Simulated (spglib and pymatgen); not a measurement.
SrInPd in Pnma

Space group Pnma (No. 62); a = 7.6253 Å, b = 4.5965 Å, c = 8.5531 Å, α = 90.00°, β = 90.00°, γ = 90.00°

| atom | site | symmetry | x | y | z |
|---|---|---|---|---|---|
| Sr | 4c | .m. | 0.0314 | 0.2500 | 0.3206 |
| In | 4c | .m. | 0.1442 | 0.2500 | 0.9363 |
| Pd | 4c | .m. | 0.2209 | 0.7500 | 0.1223 |

### Question
What layers does a cut along (010) meet, and what is the surface unit cell?

### Answer
Surface mesh 7.625 Å × 8.553 Å, angle 90.0°, area 65.22 Å². The stacking repeats (up to a lateral shift) every 4.597 Å. Layers (atoms within 0.1 Å grouped), per mesh:

| layer | height (Å) | atoms | gap to next (Å) |
|---|---|---|---|
| 1 | 0.00 | In2 Pd2 Sr2 | 2.30 |
| 2 | 2.30 | In2 Pd2 Sr2 | 2.30 |

Structure: Materials Project mp-1095684, relaxed with DFT. Analysis: spglib and pymatgen, 0.01 Å.
